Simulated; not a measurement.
**S on Cu(111): change of the work function**

Wanted: Δφ(θ) for S/Cu(111), starting from the fcc site.

Program: an electronic-structure code. Level of theory: plane-wave DFT, PBE, built-in PAW (set soft_1); PAW set soft_1. Results are calculated unless marked as measured.

Report form: the programs' logs are mostly left out.

## Step 1: The starting structure

The cell holds 4 atoms: 4 Cu. Its edges and angles: a = 2.553 Å, b = 2.553 Å, c = 24.253 Å, α = 90.0°, β = 90.0°, γ = 60.0°. Vacuum lies along c.

## Step 2: The clean slab

The bare slab comes first, as the zero from which every change is counted. The two lowest layers are held at bulk places and the upper ones relax. The dipole correction removes the false field that a one-sided slab makes across the periodic vacuum, so each face gets a flat vacuum level of its own.

input.yaml reads:

```yaml
crystal:
  lattice:
    - [2.5526554801, 0.0, 0.0]
    - [1.27632774, 2.2106644929, 0.0]
    - [0.0, 0.0, 24.2527034153]
  atoms:
    - { symbol: Cu, position: [0.0, 0.0, 0.3710926508] }
    - { symbol: Cu, position: [0.3333333333, 0.3333333333, 0.4570308836] }
    - { symbol: Cu, position: [0.6666666667, 0.6666666667, 0.5429691164] }
    - { symbol: Cu, position: [0.0, 0.0, 0.6289073492] }
kpoints:
  mp_grid: { grid: [12, 12, 1] }
hamiltonian:
  xc: pbe
  pseudopotentials: { kind: paw, paw: { folder: soft_1 } }
scf:
  occupations: { method: fermi_dirac, width: 0.1 }
  convergence: { dr2_threshold: 1.0e-08 }
efield:
  axis: 3
  dipole_correction: true
  ramp_position: 0.97
  ramp_width: 0.06
relax:
  f_tol: 0.02
  max_steps: 60
  constraints: [{ sites: [0, 1] }]
output:
  write_potential: true
  write_density: true
  volumetric_format: npy
```

Run with:

```bash
$ dft run input.yaml --threads 4 --pin off --max-ram 16384MiB --backend cpu --events-out ev --progress --plain --runs-dir out
```

Elapsed: 5.3 s, on 4 threads of Arm Neoverse V1, shared host; peak memory 0.47 GiB; 20 s of CPU time.

No atom moved by 0.005 Å in the relaxation.

This step gave:

| Quantity | Value |
| --- | --- |
| energy at zero smearing | -26499.8050 eV |
| work function, upper face | 4.786 eV |
| dipole along the normal | 1.98e-6 e·Å |

Running mean over 2.084 Å of the planar mean; the ramp of the sawtooth is left out. The electron's electrostatic potential energy less the Fermi level by z:

z (Å), electron's electrostatic potential energy less the Fermi level (eV) and a bar from the least value:
```
        3       4.79 ##############################
        4       4.79 ##############################
        5       4.78 ##############################
        6       4.73 ##############################
        7       4.11 #############################
        8      -3.26 #############
        9      -9.47 #
       10      -9.71 
       11      -9.76 
       12      -9.74 
       13      -9.75 
       14      -9.72 
       15      -9.62 
       16      -6.02 ########
       17       3.40 ###########################
       18       4.68 ##############################
       19       4.78 ##############################
       20       4.79 ##############################
       21       4.79 ##############################
```

The work function of the upper face is 4.79 eV.

## Step 3: Adsorbate added, k-mesh 4×4×1, coverage 0.111 ML

System of this step: Cu36S (S/Cu(111)). The cell holds 37 atoms: 36 Cu and 1 S. Cell: a = 7.658 Å, b = 7.658 Å, c = 26.199 Å, α = 90.0°, β = 90.0°, γ = 60.0°. Vacuum lies along c.

The clean slab as it ended is repeated in the plane and the adsorbate is set on one face; the cell's size fixes the coverage, and the k-mesh shrinks with it to keep the sampling density about even. Adsorbate and upper layers relax, since the dipole depends on the height.

input.yaml reads:

```yaml
crystal:
  lattice:
    - [7.6579664403, 1.0e-10, 0.0]
    - [3.8289832201, 6.6319934787, 0.0]
    - [0.0, 0.0, 26.1987128057]
  atoms:
    - { symbol: Cu, position: [0.0, 0.0, 0.3435283278] }
    - { symbol: Cu, position: [0.1111111111, 0.1111111111, 0.4230831703] }
    - { symbol: Cu, position: [0.2222222222, 0.2222222222, 0.5026380129] }
    - { symbol: Cu, position: [0.0, 0.0, 0.5821928554] }
    - { symbol: Cu, position: [0.0, 0.3333333333, 0.3435283278] }
    - { symbol: Cu, position: [0.1111111111, 0.4444444444, 0.4230831703] }
    - { symbol: Cu, position: [0.2222222222, 0.5555555556, 0.5026380129] }
    - { symbol: Cu, position: [0.0, 0.3333333333, 0.5821928554] }
    - { symbol: Cu, position: [0.0, 0.6666666667, 0.3435283278] }
    - { symbol: Cu, position: [0.1111111111, 0.7777777778, 0.4230831703] }
    - { symbol: Cu, position: [0.2222222222, 0.8888888889, 0.5026380129] }
    - { symbol: Cu, position: [0.0, 0.6666666667, 0.5821928554] }
    - { symbol: Cu, position: [0.3333333333, 0.0, 0.3435283278] }
    - { symbol: Cu, position: [0.4444444444, 0.1111111111, 0.4230831703] }
    - { symbol: Cu, position: [0.5555555556, 0.2222222222, 0.5026380129] }
    - { symbol: Cu, position: [0.3333333333, 0.0, 0.5821928554] }
    - { symbol: Cu, position: [0.3333333333, 0.3333333333, 0.3435283278] }
    - { symbol: Cu, position: [0.4444444444, 0.4444444444, 0.4230831703] }
    - { symbol: Cu, position: [0.5555555556, 0.5555555556, 0.5026380129] }
    - { symbol: Cu, position: [0.3333333333, 0.3333333333, 0.5821928554] }
    - { symbol: Cu, position: [0.3333333333, 0.6666666667, 0.3435283278] }
    - { symbol: Cu, position: [0.4444444444, 0.7777777778, 0.4230831703] }
    - { symbol: Cu, position: [0.5555555556, 0.8888888889, 0.5026380129] }
    - { symbol: Cu, position: [0.3333333333, 0.6666666667, 0.5821928554] }
    - { symbol: Cu, position: [0.6666666667, 0.0, 0.3435283278] }
    - { symbol: Cu, position: [0.7777777778, 0.1111111111, 0.4230831703] }
    - { symbol: Cu, position: [0.8888888889, 0.2222222222, 0.5026380129] }
    - { symbol: Cu, position: [0.6666666667, 0.0, 0.5821928554] }
    - { symbol: Cu, position: [0.6666666667, 0.3333333333, 0.3435283278] }
    - { symbol: Cu, position: [0.7777777778, 0.4444444444, 0.4230831703] }
    - { symbol: Cu, position: [0.8888888889, 0.5555555556, 0.5026380129] }
    - { symbol: Cu, position: [0.6666666667, 0.3333333333, 0.5821928554] }
    - { symbol: Cu, position: [0.6666666667, 0.6666666667, 0.3435283278] }
    - { symbol: Cu, position: [0.7777777778, 0.7777777778, 0.4230831703] }
    - { symbol: Cu, position: [0.8888888889, 0.8888888889, 0.5026380129] }
    - { symbol: Cu, position: [0.6666666667, 0.6666666667, 0.5821928554] }
    - { symbol: S, position: [0.1111111111, 0.1111111111, 0.6564716722] }
kpoints:
  mp_grid: { grid: [4, 4, 1] }
hamiltonian:
  xc: pbe
  pseudopotentials: { kind: paw, paw: { folder: soft_1 } }
scf:
  occupations: { method: fermi_dirac, width: 0.1 }
  convergence: { dr2_threshold: 1.0e-08 }
efield:
  axis: 3
  dipole_correction: true
  ramp_position: 0.97
  ramp_width: 0.06
relax:
  f_tol: 0.02
  max_steps: 60
  constraints:
    - { sites: [0, 1, 4, 5, 8, 9, 12, 13, 16, 17, 20, 21, 24, 25, 28, 29, 32, 33] }
output:
  write_potential: true
  write_density: true
  volumetric_format: npy
```

Run time: 14 min. Hardware: 4 threads; peak memory 9.5 GiB; 40 min of CPU time.

The steps of the relaxation:

```tsv
step	energy less that of the first step (eV)	largest force component (eV/Å)
1	0.0000	2.2298
2	-0.2889	1.3241
3	-0.4207	0.4259
4	-0.4317	0.0313
5	-0.4325	0.0114
```

Forces are held to the 6 operations that the run works with; a distortion that breaks them can't arise in this run.

The atoms that moved most (Å):

```tsv
atom	dx	dy	dz	length
S37	0.000	0.000	-0.281	0.281
Cu8	0.000	0.065	0.056	0.086
Cu4	-0.057	-0.033	0.056	0.086
Cu16	0.057	-0.033	0.056	0.086
Cu36	0.004	0.002	-0.038	0.038
Cu28	0.000	-0.005	-0.038	0.038
Cu12	-0.004	0.002	-0.038	0.038
Cu24	0.000	-0.019	-0.019	0.027
```

Final coordinates:

```xyz
37
Lattice="7.6580 0.0000 0.0000 3.8290 6.6320 0.0000 0.0000 0.0000 26.1987" Properties=species:S:1:pos:R:3
Cu    0.0000    0.0000    9.0000
Cu    1.2763    0.7369   11.0842
Cu    2.5453    1.4695   13.1732
Cu   -0.0565   -0.0326   15.3091
Cu    1.2763    2.2107    9.0000
Cu    2.5527    2.9476   11.0842
Cu    3.8246    3.6870   13.1630
Cu    1.2763    2.2759   15.3091
Cu    2.5527    4.4213    9.0000
Cu    3.8290    5.1582   11.0842
Cu    5.1053    5.9036   13.1732
Cu    2.5487    4.4236   15.2145
Cu    2.5527    0.0000    9.0000
Cu    3.8290    0.7369   11.0842
Cu    5.1053    1.4687   13.1630
Cu    2.6092   -0.0326   15.3091
Cu    3.8290    2.2107    9.0000
Cu    5.1053    2.9476   11.0842
Cu    6.3861    3.6870   13.1630
Cu    3.8456    2.2202   15.2342
Cu    5.1053    4.4213    9.0000
Cu    6.3816    5.1582   11.0842
Cu    7.6416    5.9046   13.1671
Cu    5.1053    4.4022   15.2342
Cu    5.1053    0.0000    9.0000
Cu    6.3816    0.7369   11.0842
Cu    7.6654    1.4695   13.1732
Cu    5.1053   -0.0046   15.2145
Cu    6.3816    2.2107    9.0000
Cu    7.6580    2.9476   11.0842
Cu    8.9343    3.6655   13.1671
Cu    6.3650    2.2202   15.2342
Cu    7.6580    4.4213    9.0000
Cu    8.9343    5.1582   11.0842
Cu   10.2270    5.9046   13.1671
Cu    7.6619    4.4236   15.2145
S     1.2763    0.7369   16.9176
```

Numbers from this step:

```yaml
energy_at_zero_smearing: -239401.4996 eV
work_function_upper_face: 5.180 eV
work_function_lower_face: 4.795 eV
dipole_along_the_normal: -0.1081 e·Å
step_between_the_vacuum_levels: 0.3850 eV
```

Running mean over 2.084 Å of the planar mean; the ramp of the sawtooth is left out. Electron's electrostatic potential energy less the Fermi level against z:

```tsv
z (Å)	electron's electrostatic potential energy less the Fermi level (eV)
3.5	4.79
4.0	4.79
4.5	4.79
5.0	4.79
5.5	4.78
6.0	4.74
6.5	4.61
7.0	4.12
7.5	1.94
8.0	-3.25
8.5	-7.96
9.0	-9.45
9.5	-9.65
10.0	-9.70
10.5	-9.73
11.0	-9.76
11.5	-9.75
12.0	-9.74
12.5	-9.73
13.0	-9.74
13.5	-9.74
14.0	-9.71
14.5	-9.69
15.0	-9.67
15.5	-9.36
16.0	-6.77
16.5	-1.55
17.0	2.26
17.5	3.55
18.0	4.34
18.5	4.91
19.0	5.12
19.5	5.17
20.0	5.18
20.5	5.18
21.0	5.18
21.5	5.18
22.0	5.18
22.5	5.18
23.0	5.18
```

The relaxation took 5 steps and lowered the energy by 0.43 eV; the largest force on the free atoms ends at 0.011 eV/Å.

The covered face has 5.18 eV, +0.39 eV against the clean one; the bare back face has moved by +0.01 eV, a measure of how thin the slab is.

## Step 4: The covered slab, k-mesh 6×6×1, coverage 0.25 ML

System of this step: Cu16S (S/Cu(111)). The cell holds 17 atoms: 16 Cu and 1 S. Cell: a = 5.105 Å, b = 5.105 Å, c = 26.199 Å, α = 90.0°, β = 90.0°, γ = 60.0°. Vacuum lies along c.

Another coverage, to see how the dipoles act on each other as their distance changes.

input.yaml reads:

```yaml
crystal:
  lattice:
    - [5.1053109602, 1.0e-10, 0.0]
    - [2.5526554801, 4.4213289858, 0.0]
    - [0.0, 0.0, 26.1987128057]
  atoms:
    - { symbol: Cu, position: [0.0, 0.0, 0.3435283278] }
    - { symbol: Cu, position: [0.1666666667, 0.1666666667, 0.4230831703] }
    - { symbol: Cu, position: [0.3333333333, 0.3333333333, 0.5026380129] }
    - { symbol: Cu, position: [0.0, 0.0, 0.5821928554] }
    - { symbol: Cu, position: [0.0, 0.5, 0.3435283278] }
    - { symbol: Cu, position: [0.1666666667, 0.6666666667, 0.4230831703] }
    - { symbol: Cu, position: [0.3333333333, 0.8333333333, 0.5026380129] }
    - { symbol: Cu, position: [0.0, 0.5, 0.5821928554] }
    - { symbol: Cu, position: [0.5, 0.0, 0.3435283278] }
    - { symbol: Cu, position: [0.6666666667, 0.1666666667, 0.4230831703] }
    - { symbol: Cu, position: [0.8333333333, 0.3333333333, 0.5026380129] }
    - { symbol: Cu, position: [0.5, 0.0, 0.5821928554] }
    - { symbol: Cu, position: [0.5, 0.5, 0.3435283278] }
    - { symbol: Cu, position: [0.6666666667, 0.6666666667, 0.4230831703] }
    - { symbol: Cu, position: [0.8333333333, 0.8333333333, 0.5026380129] }
    - { symbol: Cu, position: [0.5, 0.5, 0.5821928554] }
    - { symbol: S, position: [0.1666666667, 0.1666666667, 0.6564716722] }
kpoints:
  mp_grid: { grid: [6, 6, 1] }
hamiltonian:
  xc: pbe
  pseudopotentials: { kind: paw, paw: { folder: soft_1 } }
scf:
  occupations: { method: fermi_dirac, width: 0.1 }
  convergence: { dr2_threshold: 1.0e-08 }
efield:
  axis: 3
  dipole_correction: true
  ramp_position: 0.97
  ramp_width: 0.06
relax:
  f_tol: 0.02
  max_steps: 60
  constraints: [{ sites: [0, 1, 4, 5, 8, 9, 12, 13] }]
output:
  dos: { projected: true, e_range: [-8, 4] }
  write_potential: true
  write_density: true
  volumetric_format: npy
  elf: true
```

Run time: 2.9 min. Hardware: 4 threads; peak memory 2.7 GiB; 11 min of CPU time.

The steps of the relaxation:

```tsv
step	energy less that of the first step (eV)	largest force component (eV/Å)
1	0.0000	2.5056
2	-0.3375	1.3985
3	-0.4483	0.4291
4	-0.4593	0.0712
5	-0.4607	0.0350
6	-0.4610	0.0011
```

Forces are held to the 6 operations that the run works with; a distortion that breaks them can't arise in this run.

The atoms that moved most (Å):

```tsv
atom	dx	dy	dz	length
S17	0.000	0.000	-0.293	0.293
Cu4	-0.033	-0.019	0.036	0.052
Cu8	0.000	0.038	0.036	0.052
Cu12	0.033	-0.019	0.036	0.052
Cu15	0.000	0.000	0.048	0.048
Cu16	0.000	0.000	-0.044	0.044
Cu3	-0.001	-0.001	-0.008	0.008
Cu11	0.001	-0.001	-0.008	0.008
```

Final coordinates:

```
Cu S
1.0
     5.10531    0.00000    0.00000
     2.55266    4.42133    0.00000
     0.00000    0.00000   26.19871
Cu S
16 1
Direct
  0.00000 0.00000 0.34353
  0.16667 0.16667 0.42308
  0.33319 0.33319 0.50232
  0.99568 0.99568 0.58357
  0.00000 0.50000 0.34353
  0.16667 0.66667 0.42308
  0.33319 0.83362 0.50232
  0.99568 0.50863 0.58357
  0.50000 0.00000 0.34353
  0.66667 0.16667 0.42308
  0.83362 0.33319 0.50232
  0.50863 0.99568 0.58357
  0.50000 0.50000 0.34353
  0.66667 0.66667 0.42308
  0.83333 0.83333 0.50449
  0.50000 0.50000 0.58051
  0.16667 0.16667 0.64528
```

Numbers from this step:

```yaml
energy_at_zero_smearing: -106902.5355 eV
work_function_upper_face: 5.499 eV
work_function_lower_face: 4.813 eV
dipole_along_the_normal: -0.08554 e·Å
step_between_the_vacuum_levels: 0.6858 eV
```

The density of states has structure finer than the step of the table below, so its rows give means over 0.25 eV, whole bins alone (the curve runs from -8 to 1.98 eV). Peaks (eV: height): -2.860: 84.1, -2.740: 92.3, -2.590: 79.0, -2.410: 74.1, -1.980: 87.6, -1.770: 74.1, -1.590: 91.8.

The density of states by energy, zero at the Fermi level; means over each step:

energy (eV), density of states (states/eV a cell) and a bar:
```
    -7.75        1.0 
    -7.50        2.2 #
    -7.25        2.3 #
    -7.00        2.0 
    -6.75        2.3 #
    -6.50        2.8 #
    -6.25        2.6 #
    -6.00        2.2 #
    -5.75        3.8 #
    -5.50        6.7 ###
    -5.25        7.5 ###
    -5.00       10.0 ####
    -4.75       17.3 #######
    -4.50       18.6 ########
    -4.25       26.3 ###########
    -4.00       32.5 ##############
    -3.75       31.9 ##############
    -3.50       39.6 #################
    -3.25       44.0 ###################
    -3.00       55.7 ########################
    -2.75       63.4 ############################
    -2.50       50.7 ######################
    -2.25       58.5 ##########################
    -2.00       64.1 ############################
    -1.75       68.1 ##############################
    -1.50       52.6 #######################
    -1.25       11.2 #####
    -1.00       11.9 #####
    -0.75        4.6 ##
    -0.50        4.1 #
    -0.25        9.2 ####
     0.00        4.3 #
     0.25        5.6 ##
     0.50        3.3 #
     0.75        7.8 ###
     1.00        3.8 #
     1.25        5.4 ##
     1.50        5.3 ##
     1.75        5.2 ##
```

Projected DOS per atom over height of the atomic layer and energy from the Fermi level. Layers: Cu4 Cu4 Cu4 Cu4 S from below.

Ten even steps from '0' (0.02 states/eV) to '9' (4.97 states/eV), each cell a mean:
```
00000
00000
00000
00000
00001
00001
00012
54331
97770
75671
97671
45651
34452
24421
12222
01111
00000
00000
00000
00000
00000
00000
```
Columns: height of the atomic layer (Å) from 9 to 16.9 (not evenly spaced); rows upwards: energy from the Fermi level (eV) from -7.96 to 1.95.

Electrostatic potential energy in the ca plane at fractional y = 0.167, with atoms of Cu and S within 0.2 Å of it. With pseudopotentials it is smooth inside the atoms' cores, unlike the true potential.

Ten even steps from '0' (-42 eV) to '9' (7 eV), each cell a mean:
```
87446898889985458875468888999999999999999999
97547898888985458875468999999999999999999999
98778885236887778987789999999999999999999999
99889861003898889998889999999999999999999999
99999850001799999999999999999999999999999999
99888861003898889998889999999999999999999999
98668886447887678987678999999999999999999999
87446898889985458875468999999999999999999999
97547898888985458886568888999999999999999999
98778885236887778988787534799999999999999999
99889861003898889998886100389999999999999999
99999850001799999999985021289999999999999999
99888861003898889998886100489999999999999999
98668886447887678987678645799999999999999999
```
Columns run along c (16.0 Å, from fractional 0.31 to 0.92 of the cell; values clipped at the 3rd and 97th percentile), rows up along a (5.1 Å). Atoms in or near the plane, at fractional coordinates: Cu at (0.42, 0.17), Cu at (0.42, 0.67), S at (0.65, 0.17).

ELF in the ca plane at fractional y = 0.167, with atoms of Cu and S within 0.2 Å of it. It is the smooth field of the valence electrons, not physical close to the nuclei.

Ten even steps from '0' (0.00) to '9' (0.91), each cell a mean:
```
11111222222211111211112678864210000000000000
11111222222211111211111344432100000000000000
22112211111222112221111111100000000000000000
22222212431222222222222100000000000000000000
33333212751123222222222100000000000000000000
22222211321222222222222100000000000000000000
22112221111221112221111111110000000000000000
11111222222211111211111355542100000000000000
11111222222211111211113688875210000000000000
22112211111222112211126889997420000000000000
22222212431222222222247635998520000000000000
23333212751133322222257302998621000000000000
22222211321222222221247646998520000000000000
22112221111221112211125899987410000000000000
```
Columns run along c (16.0 Å, from fractional 0.31 to 0.92 of the cell), rows up along a (5.1 Å). Atoms in or near the plane, at fractional coordinates: Cu at (0.42, 0.17), Cu at (0.42, 0.67), S at (0.65, 0.17).

Valence density in the ca plane at fractional y = 0.167, with atoms of Cu and S within 0.2 Å of it. It is the smooth field of the valence electrons, not physical close to the nuclei.

Ten steps, logarithmic in the rise over the least value, from '0' (0 e/Å³) to '9' (49 e/Å³), each cell a mean:
```
01221000100012221012211110000000000000000000
01221001110012221012210000000000000000000000
00111012331001110001110000000000000000000000
00000025873100000000000000000000000000000000
00000027994100000000000000000000000000000000
00010015763100000000100000000000000000000000
01111011221001110011110000000000000000000000
01221000100012221012210000000000000000000000
01221001110012221011211111000000000000000000
00111012331001110001111222100000000000000000
00000025873100000000012222210000000000000000
00000027994100000000012211210000000000000000
00010015763100100000112222210000000000000000
01111011221001110001111222100000000000000000
```
Columns run along c (16.0 Å, from fractional 0.31 to 0.92 of the cell), rows up along a (5.1 Å). Atoms in or near the plane, at fractional coordinates: Cu at (0.42, 0.17), Cu at (0.42, 0.67), S at (0.65, 0.17).

The relaxation took 6 steps and lowered the energy by 0.46 eV; the largest force on the free atoms ends at 0.0011 eV/Å.

By hand: a sheet of dipoles makes a step −p/(ε₀A) in the electron's potential. With e/ε₀ = 180.95 V·Å, p = -0.08554 e·Å and A = 22.57 Å², that is −180.95 × (-0.08554) / 22.57 = +0.686 eV, and the two vacuum levels of the run differ by +0.686 eV.

The covered face has 5.50 eV, +0.71 eV against the clean one; the bare back face has moved by +0.03 eV, a measure of how thin the slab is.

(Continued in part 2 of 2.)

[Logs are printed without paths, hosts, clocks, repeated set-up lines and the standing remarks that a program may print on its own settings, such as how far it seeks lower states.]

[Hosts, paths, dates, database ids (printed as entryN), source tags and the programs' standing remarks are cut or masked in the printed files.]

[Maps of the electrostatic potential energy from the program leave out the sawtooth potential of an applied field or a dipole correction, so their vacuum need not be flat; planar profiles and work functions include it.]

[The density of states shown here was stored with 400 of the rows of the run's finer table, so its peaks can read low, often by over a quarter, or be missed, and its means over a window can be off by a tenth or more.]
